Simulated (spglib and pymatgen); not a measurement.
## Yb3Ga8Ir3 in Immm

Space group Immm (No. 71); a = 4.2395 Å, b = 9.7206 Å, c = 12.5964 Å, α = β = γ = 90.00°

```csv
atom,site,symmetry,x,y,z
Yb,2c,mmm,0.0000,0.0000,0.5000
Yb,4i,mm2,0.0000,0.0000,0.1738
Ga,8l,m..,0.0000,0.2890,0.3780
Ga,8l,m..,0.0000,0.3647,0.1689
Ir,2b,mmm,0.5000,0.0000,0.0000
Ir,4g,m2m,0.0000,0.2217,0.0000
```

All Ir atoms are moved by 0.15 Å along [001], the rest is kept.

**Question.** Which space group has the crystal after this change?

**Answer.** Orthorhombic, point group mm2 (order 4, from 8), Pearson symbol oI28. Sites in one of the equivalent settings:

Space group Imm2 (No. 44); a = 4.240 Å, b = 9.721 Å, c = 12.596 Å, α = β = γ = 90.00°

| atom | site | symmetry | x | y | z |
|---|---|---|---|---|---|
| Yb | 2a | mm2 | 0.0000 | 0.0000 | 0.5000 |
| Yb | 2a | mm2 | 0.0000 | 0.0000 | 0.1738 |
| Yb | 2a | mm2 | 0.0000 | 0.0000 | 0.8262 |
| Ga | 4d | m.. | 0.0000 | 0.2890 | 0.3780 |
| Ga | 4d | m.. | 0.5000 | 0.2110 | 0.1220 |
| Ga | 4d | m.. | 0.0000 | 0.3647 | 0.1688 |
| Ga | 4d | m.. | 0.5000 | 0.1353 | 0.3312 |
| Ir | 2b | mm2 | 0.5000 | 0.0000 | 0.0119 |
| Ir | 4d | m.. | 0.0000 | 0.2217 | 0.0119 |

The structure is the DFT-relaxed one (GGA, GGA+U or r2SCAN) of Materials Project entry mp-1105061. Worked out with spglib and pymatgen to 0.01 Å.
